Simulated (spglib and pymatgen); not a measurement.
```
CELL_PARAMETERS angstrom
      2.17069    -8.49071     0.00000
      2.17069     8.49071     0.00000
      0.00000     0.00000     4.23455
ATOMIC_POSITIONS crystal
  Ce 0.39373 0.60627 0.75000
  Ce 0.60627 0.39373 0.25000
  Cu 0.17827 0.82173 0.75000
  Cu 0.82173 0.17827 0.25000
  Ge 0.03897 0.96103 0.75000
  Ge 0.96103 0.03897 0.25000
  Ge 0.74863 0.25137 0.75000
  Ge 0.25137 0.74863 0.25000
```

Problem. Write the same structure as an XYZ file.

Solution. 
```xyz
8
Lattice="2.1707 -8.4907 0.0000 2.1707 8.4907 0.0000 0.0000 0.0000 4.2345" Properties=species:S:1:pos:R:3 pbc="T T T"
Ce     2.1707     1.8046     3.1759
Ce     2.1707    -1.8046     1.0586
Cu     2.1707     5.4634     3.1759
Cu     2.1707    -5.4634     1.0586
Ge     2.1707     7.8289     3.1759
Ge     2.1707    -7.8289     1.0586
Ge     2.1707    -4.2221     3.1759
Ge     2.1707     4.2221     1.0586
```

Coordinates from mp-1080708 of the Materials Project (computed, not measured). Worked out with spglib and pymatgen to 0.01 Å.
